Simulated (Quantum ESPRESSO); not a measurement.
## Cs$_{2}$InBiBr$_{6}$: field gradients at the nuclei

```
BiCs2InBr6
1.0
    0.00000     5.97530     5.97530
    5.97530     0.00000     5.97530
    5.97530     5.97530     0.00000
Cs In Bi Br
2 1 1 6
Direct
  0.75000   0.75000   0.75000
  0.25000   0.25000   0.25000
  0.50000   0.50000   0.50000
  0.00000   0.00000   0.00000
  0.75846   0.24154   0.24154
  0.24154   0.75846   0.75846
  0.24154   0.75846   0.24154
  0.75846   0.24154   0.75846
  0.24154   0.24154   0.75846
  0.75846   0.75846   0.24154
```
Geometry: a computed entry of the Materials Project; it was not checked against measured cells. It is Cs2InBiBr6 in Fm-3m; whether this form has been observed was not checked. Stability against distortions was not tested.

Principal values are ordered |Vxx| ≤ |Vyy| ≤ |Vzz|, η = (Vxx − Vyy)/Vzz, and C_Q = eQVzz/h is given by its size. Cores are frozen. Against all-electron runs on small test molecules, this scheme's |Vzz| missed by −5 % on Br. Static lattice: thermal averaging is not included.

Quadrupole moments taken as inputs (sizes, barn, from the tables of PySCF and pymatgen): ¹³³Cs 0.00343, ¹¹⁵In 0.77, ²⁰⁹Bi 0.516, ⁷⁹Br 0.313.

Question: What do the calculations give at each independent site (field gradients by the PAW reconstruction of the field gradient on a scalar-relativistic PBE ground state (a modified build of Quantum ESPRESSO, JTH datasets), 20 Ha, k-mesh 4×4×4 through Γ)?

Answer: 
```tsv
site	site symmetry	Vzz (10²¹ V/m²)	η_Q	∣C_Q∣ (MHz)
Cs (atoms 1, 2)	-43m	0	–	0 (¹³³Cs)
In (atom 3)	m-3m	0	–	0 (¹¹⁵In)
Bi (atom 4)	m-3m	0	–	0 (²⁰⁹Bi)
Br (atoms 5, 6, 7, 8, 9, 10)	4mm	25.22	0.00	191 (⁷⁹Br)
```
